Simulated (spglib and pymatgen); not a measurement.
This cell was written in a non-standard basis with a shifted origin.

```
Tm5Ni2Bi
1.0
    4.93763    14.15499     3.32778
    0.99053    -8.42369    -1.07059
   12.13524     9.04432    -2.59894
Bi Ni Tm
2 4 10
Cartesian
 12.00359  10.94381   0.64506
  3.46716  -0.65584   0.28064
  8.19833   8.67545   0.20912
 11.72287   6.76400  -0.86025
 15.88312  12.56829  -0.81300
  6.28189  10.03621   1.78717
 13.30773  13.87799  -0.30133
 10.40796   9.14992  -1.54287
  7.88659   2.52808  -1.86647
  9.02724   6.04345  -0.54092
  5.45298  12.66821   2.53720
  6.50587  -0.57839  -0.86451
  1.65600   2.02859   0.53498
  8.96488  10.86636   1.79021
  4.77129   2.27834  -0.66575
 11.26987   4.45107  -2.38756
```

Find the space group, the conventional cell and the occupied Wyckoff positions.

Tetragonal, point group 4/mmm, Pearson symbol tI32; the primitive cell holds 16 atoms. Sites, in one of the equivalent choices of origin:

Space group I4/mcm (No. 140); a = 7.5183 Å, b = 7.5183 Å, c = 13.3900 Å, α = 90.00°, β = 90.00°, γ = 90.00°

```
atom  site  symmetry       x       y       z
----  ----  --------  ------  ------  ------
Tm      4c     4/m..  0.0000  0.0000  0.0000
Tm     16l       ..m  0.3442  0.1558  0.1323
Ni      8h      m.2m  0.1331  0.3669  0.0000
Bi      4a       422  0.0000  0.0000  0.2500
```

Structure: Materials Project mp-1208016, relaxed with DFT. Analysis: spglib and pymatgen, 0.01 Å.
